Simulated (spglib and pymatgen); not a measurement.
Simulated powder pattern, Co Kα, λ = 1.79026 Å (kinematic, ideal powder, no thermal factors, no anomalous dispersion; the 14 strongest lines at most, above 1 %, up to 2θ = 90°):

```tsv
2θ (°)	I/Imax (%)
30.85	31
31.62	15
43.79	24
44.60	26
44.76	100
55.01	5.7
55.70	6.4
64.28	16
66.03	8.2
74.65	5.2
81.15	13
82.29	17
82.64	7.7
83.21	8.6
```

Task: To which candidate does the pattern belong?
A) MgGa5, P-62m (No. 189), a = b = 5.0978 Å, c = 4.8619 Å, α = β = 90.00°, γ = 120.00°
B) MgGa, Pmma (No. 51), a = 4.7181 Å, b = 3.2856 Å, c = 4.8008 Å, α = β = γ = 90.00°
C) MgGa3, Pm-3m (No. 221), a = b = c = 4.1284 Å, α = β = γ = 90.00°

Result: B, MgGa, Pmma (No. 51), a = 4.7181 Å, b = 3.2856 Å, c = 4.8008 Å, α = β = γ = 90.00°

Other candidates: MgGa5, DFT-relaxed, Materials Project mp-1094651; MgGa3, DFT-relaxed, Materials Project mp-1094969.

Structure: Materials Project mp-1094863, relaxed with DFT. Worked out with spglib and pymatgen to 0.01 Å.
